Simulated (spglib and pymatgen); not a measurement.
# Ce$_{7}$Rh$_{3}$ in P6₃mc

```cif
data_Ce14Rh6
_chemical_formula_sum 'Ce14 Rh6'
_space_group_name_H-M_alt 'P63mc'
_space_group_IT_number 186
_space_group_name_Hall 'P 6c -2c'
_cell_length_a 9.81417
_cell_length_b 9.81417
_cell_length_c 6.13705
_cell_angle_alpha 90.000
_cell_angle_beta 90.000
_cell_angle_gamma 120.000
loop_
_atom_site_label
_atom_site_type_symbol
_atom_site_symmetry_multiplicity
_atom_site_Wyckoff_symbol
_atom_site_fract_x
_atom_site_fract_y
_atom_site_fract_z
_atom_site_occupancy
Ce1 Ce 2 b 0.33333 0.66667 0.05845 1
Ce2 Ce 6 c 0.12840 0.25679 0.25432 1
Ce3 Ce 6 c 0.53854 0.07708 0.04211 1
Rh1 Rh 6 c 0.37192 0.18596 0.29798 1
```

**Question.** Decompose the zone-centre vibrations into irreducible representations and say which are IR or Raman active.

**Answer.** Point group 6mm, 20 atoms in the primitive cell, 60 modes. Γ = 7A1 + 3A2 + 7B1 + 3B2 + 10E1 + 10E2. Acoustic: A1 + E1. IR active: 6A1 + 9E1. Raman active: 6A1 + 9E1 + 10E2. Silent: 3A2 + 7B1 + 3B2. (Labels as in phonopy's character tables, standard setting.)

Coordinates from mp-1106144 of the Materials Project (computed, not measured). Worked out with spglib and pymatgen to 0.01 Å.
